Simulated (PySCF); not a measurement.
Gas-phase reaction: 2 SiH + 3 Si₂H₆ = 4 Si₂H₅

Method: PySCF energies plus ideal-gas RRHO corrections (1 bar). † marks an energy on the PBE0/def2-TZVP geometry and frequencies; other levels use their own. MP2 freezes the core. 6-31G* has spherical d functions here. Open shells (unrestricted): SiH (multiplicity 2, electronic degeneracy 4), Si₂H₅ (multiplicity 2); the rest are closed-shell singlets. Spin-orbit splitting is ignored; it lowers the true energy and changes the entropy of SiH. B3LYP is the form with VWN-RPA correlation. Si₂H₅: computed as isolated molecules; such fragments, hydroxides, amides, oligomers or adducts are transient or little studied in the gas. MP2 isn't extrapolated to the basis-set limit; its ΔH°(298 K) is -67.3 kJ in def2-SVP and -74.2 kJ in def2-TZVPP. The harmonic model lacks anharmonicity and excited electronic states, which grow with temperature; levels with a mode under 35 cm⁻¹ are left out. Internal rotation in Si₂H₆, Si₂H₅ is treated as a harmonic vibration of one conformer, which makes the entropy rough.

ΔH° and ΔS° at 298 K: B3LYP/6-31G* -49 kJ, -50 J/K; HF/def2-TZVP† -75 kJ, -51 J/K; MP2/def2-SVP† -67 kJ, -51 J/K; PBE/def2-SVP -101 kJ, -48 J/K; PBE0/def2-SVP† -102 kJ, -51 J/K.

Q: With the heat capacities included, give log10 K (1 bar) at 600, 800, 1200, 1800, 2500 K from B3LYP/6-31G*, HF/def2-TZVP†, MP2/def2-SVP†, PBE/def2-SVP, PBE0/def2-SVP†.

A: 
```tsv
T (K)	B3LYP/6-31G*	HF/def2-TZVP†	MP2/def2-SVP†	PBE/def2-SVP	PBE0/def2-SVP†
600	1.7	4.0	3.3	6.4	6.3
800	0.7	2.4	1.9	4.3	4.2
1200	-0.2	0.9	0.6	2.2	2.1
1800	-0.8	0.0	-0.3	0.9	0.7
2500	-1.0	-0.5	-0.7	0.2	0.0
```
